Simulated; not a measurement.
# Li on Ru(0001): change of the work function, part 2 of 5

How does Li on the hcp site change the work function of Ru(0001) as the layer fills?

Plane-wave DFT, PBE, built-in PAW.

So far, work function, upper face (eV): step 2 (the clean slab) 5.03.

## Step 3: Adsorbate added, k-mesh 7×7×1, coverage 0.25 ML

System of this step: Li/Ru(0001). The cell holds 17 atoms: 16 Ru and 1 Li. Its edges and angles: a = 5.400 Å, b = 5.400 Å, c = 26.795 Å, α = 90.0°, β = 90.0°, γ = 60.0°. Vacuum lies along c.

The clean slab as it ended is repeated in the plane and the adsorbate is set on one face; the cell's size fixes the coverage, and the k-mesh shrinks with it to keep the sampling density about even. Adsorbate and upper layers relax, since the dipole depends on the height.

input.yaml reads:

```yaml
crystal:
  lattice:
    - [5.4, 0.0, 0.0]
    - [2.7, 4.6765371804, 0.0]
    - [0.0, 0.0, 26.795282744]
  atoms:
    - { symbol: Ru, position: [0.3333333333, 0.3333333333, 0.3358800161] }
    - { symbol: Ru, position: [0.0, 0.0, 0.415685108] }
    - { symbol: Ru, position: [0.3333333333, 0.3333333333, 0.4962675037] }
    - { symbol: Ru, position: [0.0, 0.0, 0.5738770942] }
    - { symbol: Ru, position: [0.3333333333, 0.8333333333, 0.3358800161] }
    - { symbol: Ru, position: [0.0, 0.5, 0.415685108] }
    - { symbol: Ru, position: [0.3333333333, 0.8333333333, 0.4962675037] }
    - { symbol: Ru, position: [0.0, 0.5, 0.5738770942] }
    - { symbol: Ru, position: [0.8333333333, 0.3333333333, 0.3358800161] }
    - { symbol: Ru, position: [0.5, 0.0, 0.415685108] }
    - { symbol: Ru, position: [0.8333333333, 0.3333333333, 0.4962675037] }
    - { symbol: Ru, position: [0.5, 0.0, 0.5738770942] }
    - { symbol: Ru, position: [0.8333333333, 0.8333333333, 0.3358800161] }
    - { symbol: Ru, position: [0.5, 0.5, 0.415685108] }
    - { symbol: Ru, position: [0.8333333333, 0.8333333333, 0.4962675037] }
    - { symbol: Ru, position: [0.5, 0.5, 0.5738770942] }
    - { symbol: Li, position: [0.3333333333, 0.3333333333, 0.6641199839] }
kpoints:
  mp_grid: { grid: [7, 7, 1] }
hamiltonian:
  xc: pbe
scf:
  occupations: { method: fermi_dirac, width: 0.1 }
  convergence: { dr2_threshold: 1.0e-08 }
efield:
  axis: 3
  dipole_correction: true
  ramp_position: 0.97
  ramp_width: 0.06
relax:
  f_tol: 0.02
  max_steps: 60
  constraints: [{ sites: [0, 1, 4, 5, 8, 9, 12, 13] }]
output:
  bader: true
  dos: { projected: true, e_range: [-8, 4] }
  write_potential: true
  write_density: true
  volumetric_format: npy
  elf: true
```

Started as:

```bash
dft run input.yaml --threads 4 --pin off --max-ram 12288MiB --backend cpu --events-out ev --progress --plain --runs-dir out
```

Numbers of over 12 decimals in the logs are rounded to 6 here.

The program printed:

```text
[...]
Crystal: 17 atoms, lattice volume = 676.669 Å³
Basis set: ecut = 420 eV, 13139 PW (Γ), exchange–correlation on 80×80×360 points (8 copies of the dense FFT grid, shifted against one another)
Bands: 156, of which v1, the nominal top of the filled ones, is band 130 counted from 1 (129 counted from 0)
Symmetry: 6 space group operations
[...]
k-points: 8 of 49 (time reversal used)
[...]
SCF iter   1: F=—  HF=-94256.553528 eV  |F-HF|=—  |Δ(HF+E_count)|=         —  Δρ=9.60e-3  dr2=8.66e0  ethr=1.77e-3  p=0.550 e·Å  D=1.47e-1 V/Å  ΔV_dip=-3.94 eV  dr2_dipole=3.28e0  V_vac-E_F(+/−)=0.86/4.80 eV  ⟨swp⟩=7.1  Hψ=5063  notcnv=0
[...]
SCF iter  11: F=-94256.362332 eV  HF=-94256.362332 eV  |F-HF|=1.22e-9  |Δ(HF+E_count)|=   8.91e-9  Δρ=2.82e-7  dr2=1.56e-9  ethr=3.86e-12  p=0.433 e·Å  D=1.16e-1 V/Å  ΔV_dip=-3.10 eV  dr2_dipole=2.51e-11  V_vac-E_F(+/−)=1.96/5.06 eV  ⟨swp⟩=10.1  Hψ=8345  notcnv=0
SCF 1 converged in 11 iterations: F = -94256.362332 eV  dr2 = 1.56e-9
[...]
relax step   1: F+E_penalty+E_count = -94256.36233189 eV  Δ(F+E_penalty+E_count) = +0.000e0 eV  max|allowed force component| = 6.338e-1 eV/Å  Δτ_max = 0.0000 Å  (11 SCF iters, accepted)
[...]
SCF iter   1: F=—  HF=-94256.470179 eV  |F-HF|=—  |Δ(HF+E_count)|=         —  Δρ=4.23e-3  dr2=1.54e0  ethr=5.42e-4  p=0.433 e·Å  D=1.16e-1 V/Å  ΔV_dip=-3.10 eV  dr2_dipole=5.42e-1  V_vac-E_F(+/−)=1.99/5.09 eV  ⟨swp⟩=1.4  Hψ=3534  notcnv=0
[...]
eigensolver tolerance schedule calibrated: the retry pair's looser diagonalisation under-reported the residual by θ = 0.09 (0.12/decade); ethr = c·dr2/N_el runs at the constant in force after the calibration composes with the one it found (an armed cap, an earlier calibration), c = 7.5e-2
[...]
SCF iter   2: F=—  HF=-94256.455648 eV  |F-HF|=—  |Δ(HF+E_count)|=   1.45e-2  Δρ=1.47e-3  dr2=2.92e-2  ethr=4.48e-4  p=0.396 e·Å  D=1.06e-1 V/Å  ΔV_dip=-2.84 eV  dr2_dipole=7.04e-4  V_vac-E_F(+/−)=2.23/5.07 eV  ⟨swp⟩=3.0  Hψ=1411  notcnv=0
[...]
SCF iter  10: F=-94256.450952 eV  HF=-94256.450952 eV  |F-HF|=5.70e-9  |Δ(HF+E_count)|=   3.97e-8  Δρ=3.39e-7  dr2=1.11e-9  ethr=2.91e-12  p=0.389 e·Å  D=1.04e-1 V/Å  ΔV_dip=-2.79 eV  dr2_dipole=3.42e-11  V_vac-E_F(+/−)=2.29/5.07 eV  ⟨swp⟩=10.8  Hψ=8620  notcnv=0
SCF 2 converged in 10 iterations: F = -94256.450952 eV  dr2 = 1.11e-9
relax step   2: F+E_penalty+E_count = -94256.45095203 eV  Δ(F+E_penalty+E_count) = -8.862e-2 eV  max|allowed force component| = 1.281e-1 eV/Å  Δτ_max = 0.1965 Å  (10 SCF iters, accepted)
SCF iter   1: F=—  HF=-94256.454768 eV  |F-HF|=—  |Δ(HF+E_count)|=         —  Δρ=1.25e-3  dr2=1.31e-2  ethr=8.83e-4  p=0.389 e·Å  D=1.04e-1 V/Å  ΔV_dip=-2.79 eV  dr2_dipole=4.40e-4  V_vac-E_F(+/−)=2.29/5.08 eV  ⟨swp⟩=3.5  Hψ=1767  notcnv=0
[...]
SCF iter   9: F=-94256.455758 eV  HF=-94256.455758 eV  |F-HF|=5.94e-9  |Δ(HF+E_count)|=   1.25e-8  Δρ=2.84e-7  dr2=1.26e-9  ethr=3.86e-12  p=0.377 e·Å  D=1.01e-1 V/Å  ΔV_dip=-2.70 eV  dr2_dipole=2.67e-10  V_vac-E_F(+/−)=2.37/5.07 eV  ⟨swp⟩=10.5  Hψ=8770  notcnv=0
SCF 3 converged in 9 iterations: F = -94256.455758 eV  dr2 = 1.26e-9
relax step   3: F+E_penalty+E_count = -94256.45575807 eV  Δ(F+E_penalty+E_count) = -4.806e-3 eV  max|allowed force component| = 7.676e-2 eV/Å  Δτ_max = 0.0625 Å  (9 SCF iters, accepted)
SCF iter   1: F=—  HF=-94256.456947 eV  |F-HF|=—  |Δ(HF+E_count)|=         —  Δρ=4.74e-4  dr2=2.30e-3  ethr=4.44e-6  p=0.377 e·Å  D=1.01e-1 V/Å  ΔV_dip=-2.70 eV  dr2_dipole=5.23e-6  V_vac-E_F(+/−)=2.37/5.07 eV  ⟨swp⟩=2.5  Hψ=2246  notcnv=0
[...]
SCF iter   8: F=-94256.457296 eV  HF=-94256.457296 eV  |F-HF|=1.17e-8  |Δ(HF+E_count)|=   2.50e-8  Δρ=3.87e-7  dr2=2.10e-9  ethr=3.86e-12  p=0.380 e·Å  D=1.02e-1 V/Å  ΔV_dip=-2.72 eV  dr2_dipole=1.54e-10  V_vac-E_F(+/−)=2.35/5.07 eV  ⟨swp⟩=11.0  Hψ=9007  notcnv=0
SCF 4 converged in 8 iterations: F = -94256.457296 eV  dr2 = 2.10e-9
relax step   4: F+E_penalty+E_count = -94256.45729617 eV  Δ(F+E_penalty+E_count) = -1.538e-3 eV  max|allowed force component| = 1.695e-2 eV/Å  Δτ_max = 0.0150 Å  (8 SCF iters, accepted)
NSCF: frozen V_eff on 8 k-points
[...]
WARN: The output density's exchange-correlation potential varies sharply where the density is thin. Do not read a vacuum level from v_tot or v_xc, or from such a field of the output density. On a cell that repeats whose density bears no net charge and no dipole along the vacuum's axis use v_es (v_loc + v_h of the components); under efield.dipole_correction with no amplitude use v_es + v_field, which holds any externa [...]
SCF converged after 8 iterations
Free energy (F): -94256.457296 eV
[...]
Internal energy: -94255.818215 eV  (E = F + TS)
E sigma→0 (E₀):  -94256.137755 eV
Entropy (-TS):   -0.639082 eV (-37.593 meV/atom)
Fermi energy:    5.206740 eV
Dipole field:    D = 0.101541 V/Å  (p = 0.379715 e·Å, saw-weighted, corrected)
Work function:   Φ+ = 2.3529 eV   Φ− = 5.0738 eV
[...]
--- Forces (eV/Å), atoms counted from 1 ---
  atom   1  Ru     0.00000000     0.00000000     0.51865807
  atom   2  Ru    -0.00000000     0.00000000    -0.46182334
  atom   3  Ru    -0.00000000     0.00000000    -0.01263366
  atom   4  Ru    -0.00000000     0.00000000     0.00164678
  atom   5  Ru    -0.00981805     0.00566845     0.46326923
  atom   6  Ru     0.02573628    -0.01485885    -0.48385543
  atom   7  Ru    -0.00165001     0.00095263    -0.00055382
  atom   8  Ru    -0.01468187     0.00847658     0.00326846
  atom   9  Ru     0.00000000    -0.01133691     0.46326923
  atom  10  Ru    -0.00000000     0.02971769    -0.48385543
  atom  11  Ru     0.00000000    -0.00190526    -0.00055382
  atom  12  Ru     0.00000000    -0.01695316     0.00326846
  atom  13  Ru     0.00981805     0.00566845     0.46326923
  atom  14  Ru    -0.02573628    -0.01485885    -0.48385543
  atom  15  Ru     0.00165001     0.00095263    -0.00055382
  atom  16  Ru     0.01468187     0.00847658     0.00326846
  atom  17  Li     0.00000000     0.00000000     0.00777645
  max |Σ_I F_I| component: 9.62e-6 eV/Å
--- Band table (eV; the first three rows and the last of 8) ---
  k-point 0: bands = [... 126 lower, 5.3781, 6.0034, 6.1361, 6.1361, 6.2041, 6.2041, 6.2480, 6.4021, ... 22 higher]
  k-point 1: bands = [... 126 lower, 5.3405, 5.5155, 5.9277, 5.9280, 6.0205, 6.0992, 6.1555, 6.1946, ... 22 higher]
  k-point 2: bands = [... 126 lower, 5.0691, 5.1027, 5.2449, 5.2510, 5.6301, 5.6389, 5.7373, 5.7856, ... 22 higher]
  k-point 7: bands = [... 126 lower, 4.6658, 4.7668, 4.8233, 4.8846, 5.0088, 5.0322, 5.4333, 5.6511, ... 22 higher]
--- Relaxed structure (4 steps of the walk, 4 accepted, 0 SCFs on fresh bases) ---
  F+E_penalty+E_count = -94256.45729617 eV   max|allowed force component| = 1.695e-2 eV/Å
  atoms:
    - { symbol: Ru, position: [0.333333, 0.333333, 0.3358800161] }
    - { symbol: Ru, position: [1.632680918509386e-17, 1.632680918509386e-17, 0.415685108] }
    - { symbol: Ru, position: [0.333333, 0.333333, 0.496638] }
    - { symbol: Ru, position: [1.6710425065922846e-17, 1.632680918509386e-17, 0.574922] }
    - { symbol: Ru, position: [0.333333, 0.833333, 0.3358800161] }
    - { symbol: Ru, position: [0.0, 0.5, 0.415685108] }
    - { symbol: Ru, position: [0.332608, 0.833696, 0.495915] }
    - { symbol: Ru, position: [-0.00516724, 0.502584, 0.574062] }
    - { symbol: Ru, position: [0.833333, 0.333333, 0.3358800161] }
    - { symbol: Ru, position: [0.5, 1.632680918509386e-17, 0.415685108] }
    - { symbol: Ru, position: [0.833696, 0.332608, 0.495915] }
    - { symbol: Ru, position: [0.502584, -0.00516724, 0.574062] }
    - { symbol: Ru, position: [0.833333, 0.833333, 0.3358800161] }
    - { symbol: Ru, position: [0.5, 0.5, 0.415685108] }
    - { symbol: Ru, position: [0.833696, 0.833696, 0.495915] }
    - { symbol: Ru, position: [0.502584, 0.502584, 0.574062] }
    - { symbol: Li, position: [0.333333, 0.333333, 0.655015] }
--- Bader charges: 17 sites ---
  site symbol  charge [e]  shift [e]
     0     Ru     -0.0534     0.0000
     1     Ru      0.0506     0.0000
     2     Ru      0.0444     0.0000
     3     Ru     -0.1239     0.0000
     4     Ru     -0.0526     0.0000
     5     Ru      0.0493     0.0000
     6     Ru      0.0471     0.0000
     7     Ru     -0.3001     0.0002
     8     Ru     -0.0526     0.0000
     9     Ru      0.0493     0.0000
    10     Ru      0.0472     0.0000
    11     Ru     -0.3001     0.0002
    12     Ru     -0.0526     0.0000
    13     Ru      0.0493     0.0000
    14     Ru      0.0472     0.0000
    15     Ru     -0.3000     0.0002
    16     Li      0.8510     0.0007
  estimated error of the sums over rays = 5.0e-4 e
```

Run time: 2.2 min. Hardware: 4 threads of Arm Neoverse V2, shared host; peak memory 2.6 GiB.

The steps of the relaxation:

| step | energy less that of the first step (eV) | largest force component (eV/Å) |
| --- | --- | --- |
| 1 | 0.0000 | 0.6338 |
| 2 | -0.0886 | 0.1281 |
| 3 | -0.0934 | 0.0768 |
| 4 | -0.0950 | 0.0170 |

The run keeps the 6 symmetry operations that it works with, so distortions that break them were not tested.

The atoms that moved most (Å):

| atom | dx | dy | dz | length |
| --- | --- | --- | --- | --- |
| Li17 | 0.000 | 0.000 | -0.244 | 0.244 |
| Ru4 | 0.000 | 0.000 | 0.028 | 0.028 |
| Ru16 | 0.021 | 0.012 | 0.005 | 0.025 |
| Ru8 | -0.021 | 0.012 | 0.005 | 0.025 |
| Ru12 | 0.000 | -0.024 | 0.005 | 0.025 |
| Ru15 | 0.003 | 0.002 | -0.009 | 0.010 |
| Ru11 | 0.000 | -0.003 | -0.009 | 0.010 |
| Ru7 | -0.003 | 0.002 | -0.009 | 0.010 |

Final coordinates:

```cif
data_structure
_symmetry_space_group_name_H-M 'P 1'
_symmetry_Int_Tables_number 1
_cell_length_a 5.4000
_cell_length_b 5.4000
_cell_length_c 26.7953
_cell_angle_alpha 90.000
_cell_angle_beta 90.000
_cell_angle_gamma 60.000
_cell_volume 676.67
loop_
_atom_site_label
_atom_site_type_symbol
_atom_site_fract_x
_atom_site_fract_y
_atom_site_fract_z
_atom_site_occupancy
Ru1 Ru 0.33333 0.33333 0.33588 1
Ru2 Ru 0.00000 0.00000 0.41569 1
Ru3 Ru 0.33333 0.33333 0.49664 1
Ru4 Ru 0.00000 0.00000 0.57492 1
Ru5 Ru 0.33333 0.83333 0.33588 1
Ru6 Ru 0.00000 0.50000 0.41569 1
Ru7 Ru 0.33261 0.83370 0.49592 1
Ru8 Ru 0.99483 0.50258 0.57406 1
Ru9 Ru 0.83333 0.33333 0.33588 1
Ru10 Ru 0.50000 0.00000 0.41569 1
Ru11 Ru 0.83370 0.33261 0.49592 1
Ru12 Ru 0.50258 0.99483 0.57406 1
Ru13 Ru 0.83333 0.83333 0.33588 1
Ru14 Ru 0.50000 0.50000 0.41569 1
Ru15 Ru 0.83370 0.83370 0.49592 1
Ru16 Ru 0.50258 0.50258 0.57406 1
Li17 Li 0.33333 0.33333 0.65502 1
```

This step gave:

```yaml
energy_at_zero_smearing: -94256.1378 eV
work_function_upper_face: 2.353 eV
work_function_lower_face: 5.074 eV
dipole_along_the_normal: 0.3797 e·Å
step_between_the_vacuum_levels: -2.721 eV
```

Running mean over 2.138 Å of the planar mean; the ramp of the sawtooth is left out. Table of electron's electrostatic potential energy less the Fermi level by z:

| z (Å) | electron's electrostatic potential energy less the Fermi level (eV) |
| --- | --- |
| 3.5 | 5.07 |
| 4.0 | 5.07 |
| 4.5 | 5.07 |
| 5.0 | 5.07 |
| 5.5 | 5.05 |
| 6.0 | 4.98 |
| 6.5 | 4.76 |
| 7.0 | 3.96 |
| 7.5 | 0.728 |
| 8.0 | -6.28 |
| 8.5 | -12.4 |
| 9.0 | -14.3 |
| 9.5 | -14.6 |
| 10.0 | -14.7 |
| 10.5 | -14.7 |
| 11.0 | -14.8 |
| 11.5 | -14.8 |
| 12.0 | -14.7 |
| 12.5 | -14.7 |
| 13.0 | -14.8 |
| 13.5 | -15.0 |
| 14.0 | -15.3 |
| 14.5 | -15.3 |
| 15.0 | -14.8 |
| 15.5 | -14.2 |
| 16.0 | -11.6 |
| 16.5 | -5.47 |
| 17.0 | 0.0554 |
| 17.5 | 1.72 |
| 18.0 | 1.79 |
| 18.5 | 1.87 |
| 19.0 | 2.13 |
| 19.5 | 2.27 |
| 20.0 | 2.32 |
| 20.5 | 2.34 |
| 21.0 | 2.35 |
| 21.5 | 2.35 |
| 22.0 | 2.35 |
| 22.5 | 2.35 |
| 23.0 | 2.35 |
| 23.5 | 2.35 |

The density of states has structure finer than the step of the table below, so its rows give means over 0.5 eV, whole bins alone (the curve runs from -8 to 1.98 eV). Peaks (eV: height): -4.54: 37.9, -4.09: 37.0, -2.20: 44.6, -2.08: 39.1, -1.50: 40.5, 0.93: 36.1, 1.44: 36.5.

Density of states against energy, zero at the Fermi level; means over each step:

| energy (eV) | density of states (states/eV a cell) |
| --- | --- |
| -7.5 | 0.364 |
| -7.0 | 0.900 |
| -6.5 | 1.16 |
| -6.0 | 8.50 |
| -5.5 | 20.1 |
| -5.0 | 17.8 |
| -4.5 | 21.6 |
| -4.0 | 19.9 |
| -3.5 | 14.2 |
| -3.0 | 19.9 |
| -2.5 | 23.4 |
| -2.0 | 33.0 |
| -1.5 | 27.5 |
| -1.0 | 16.6 |
| -0.5 | 17.4 |
| 0.0 | 18.9 |
| 0.5 | 19.1 |
| 1.0 | 26.1 |
| 1.5 | 26.3 |

Projected DOS per atom over height of the atomic layer and energy from the Fermi level. Layers: Ru4 Ru4 Ru4 Ru4 Li from below.

Ten even steps from '0' (0.00 states/eV) to '9' (2.35 states/eV), each cell a mean:
```
33333
58851
65560
54450
63350
63350
53340
75570
96690
75580
67670
34440
44440
56650
55550
36640
27830
03410
00000
00000
00000
00000
```
Columns: height of the atomic layer (Å) from 9 to 17.6; rows upwards: energy from the Fermi level (eV) from -7.96 to 1.95.

Valence density in the ca plane at fractional y = 0.333, with atoms of Ru and Li within 0.2 Å of it. It is the smooth field of the valence electrons, not physical close to the nuclei.

Values in units of 1e0 e/Å³, 8 rows by 16 columns, each cell a mean:
```
5.2 1.8 0.4 0.4 3.6 3.5 0.4 0.4 0.1 0.0 0.0 0.0 0.0 0.0 0.0 0.0
7.3 2.6 0.3 0.4 5.1 4.9 0.4 0.3 0.1 0.0 0.0 0.0 0.0 0.0 0.0 0.0
1.4 0.6 0.8 0.6 1.0 1.0 0.6 0.7 0.1 0.0 0.0 0.0 0.0 0.0 0.0 0.0
0.6 0.4 1.1 0.7 0.5 0.5 0.7 0.9 0.1 0.0 0.0 0.0 0.0 0.0 0.0 0.0
5.1 1.8 0.4 0.4 3.5 3.6 0.4 0.3 0.3 1.3 0.0 0.0 0.0 0.0 0.0 0.0
7.3 2.6 0.3 0.4 4.9 5.1 0.4 0.3 0.6 3.0 0.0 0.0 0.0 0.0 0.0 0.0
1.4 0.6 0.8 0.6 1.0 1.0 0.6 0.7 0.1 0.1 0.0 0.0 0.0 0.0 0.0 0.0
0.5 0.4 1.1 0.7 0.5 0.5 0.8 1.0 0.1 0.0 0.0 0.0 0.0 0.0 0.0 0.0
```
Columns run along c (16.0 Å, from fractional 0.32 to 0.91 of the cell), rows up along a (5.4 Å). Atoms in or near the plane, at fractional coordinates: Ru at (0.34, 0.33), Ru at (0.50, 0.33), Ru at (0.34, 0.83), Ru at (0.50, 0.83), Li at (0.66, 0.33).

Electrostatic potential energy in the ca plane at fractional y = 0.333, with atoms of Ru and Li within 0.2 Å of it. With pseudopotentials it is smooth inside the atoms' cores, unlike the true potential.

Ten even steps from '0' (-84 eV) to '9' (9 eV), each cell a mean:
```
53368998899852379998999999999999999999999999
20027999999610048999999999999999999999999999
10027999999610038999999999999999999999999999
52258998999842369999999999999999999999999999
87789987789987789987899999999999999999999999
99999976689999999876789999999999999999999999
88889987789988899987899999999999999999999999
53368998899853369998999987899999999999999999
20037999999610038999999865689999999999999999
10027999999610038999999865689999999999999999
52258998999842268999999987899999999999999999
87789987789987789987899999999999999999999999
99999976689999999876789999999999999999999999
88899987789988899977799999999999999999999999
```
Columns run along c (16.0 Å, from fractional 0.32 to 0.91 of the cell; values clipped at the 3rd and 97th percentile), rows up along a (5.4 Å). Atoms in or near the plane, at fractional coordinates: Ru at (0.34, 0.33), Ru at (0.50, 0.33), Ru at (0.34, 0.83), Ru at (0.50, 0.83), Li at (0.66, 0.33).

ELF in the ca plane at fractional y = 0.333, with atoms of Ru and Li within 0.2 Å of it. It is the smooth field of the valence electrons, not physical close to the nuclei.

Ten even steps from '0' (0.00 × 1e-1) to '9' (9.76 × 1e-1), each cell a mean:
```
56642322222256532222222222211000000000000000
64563332232464552333333322110000000000000000
64563332232464552333333322110000000000000000
56643322222356642222222222211000000000000000
33322223322223322233322233221000000000000000
32222234422322222234322333211000000000000000
23322223322223322233323310000000000000000000
56542322222256542222233113200000000000000000
64563332232464552333343059920000000000000000
64463332232464562333343069920000000000000000
56643322222356642222233114300000000000000000
23322223322223322223323310000000000000000000
33222234422322222234322332111000000000000000
23222223322223222234322233321000000000000000
```
Columns run along c (16.0 Å, from fractional 0.32 to 0.91 of the cell), rows up along a (5.4 Å). Atoms in or near the plane, at fractional coordinates: Ru at (0.34, 0.33), Ru at (0.50, 0.33), Ru at (0.34, 0.83), Ru at (0.50, 0.83), Li at (0.66, 0.33).

The relaxation took 4 steps and lowered the energy by 0.095 eV; the largest force on the free atoms ends at 0.017 eV/Å.

By hand: a sheet of dipoles makes a step −p/(ε₀A) in the electron's potential. With e/ε₀ = 180.95 V·Å, p = 0.3797 e·Å and A = 25.25 Å², that is −180.95 × (0.3797) / 25.25 = -2.721 eV, and the two vacuum levels of the run differ by -2.721 eV.

The covered face has 2.35 eV, -2.68 eV against the clean one; the bare back face has moved by +0.01 eV, a measure of how thin the slab is.

(Part 2 of 5 ends here.)

[Logs are printed without paths, hosts, clocks, repeated set-up lines and the standing remarks that a program may print on its own settings, such as how far it seeks lower states.]

[Hosts, paths, dates, database ids (printed as entryN), source tags and the programs' standing remarks are cut or masked in the printed files.]

[Maps of the electrostatic potential energy from the program leave out the sawtooth potential of an applied field or a dipole correction, so their vacuum need not be flat; planar profiles and work functions include it.]

[The density of states shown here was stored with 400 of the rows of the run's finer table, so its peaks can read low, often by over a quarter, or be missed, and its means over a window can be off by a tenth or more.]
